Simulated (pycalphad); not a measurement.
CALPHAD calculation (pycalphad, COST 507 light-alloy database (1999)), 1 atm. The database dates from 1999; later assessments differ in places, in temperatures and in the compounds included. Phase fractions are per mole of atoms. Kinetics are ignored, which matters at the lower temperatures.

Q: Give the equilibrium state of Al-7.496Cu-0.9885Li (wt.%) at 900 K.

A: liquid, fraction 0.576, with 12.0 Cu, 1.1 Li wt.%; fcc, fraction 0.424, with 0.98 Cu, 0.80 Li wt.%.

Q: Give the equilibrium state of Al-7.496Cu-0.9885Li (wt.%) at 425 K.

A: fcc, fraction 0.866, with 0.01 Cu, 0.15 Li wt.%; ALCULI_T1, fraction 0.125, with 51.1 Cu, 5.6 Li wt.%; ALCULI_T2, fraction 0.009, with 28.4 Cu, 9.0 Li wt.%.

Database names, with the compositions (at.%) that they take in these runs: ALCULI_T1: Al 50 Cu 25 Li 25; ALCULI_T2: Al 57 Li 32 Cu 11.
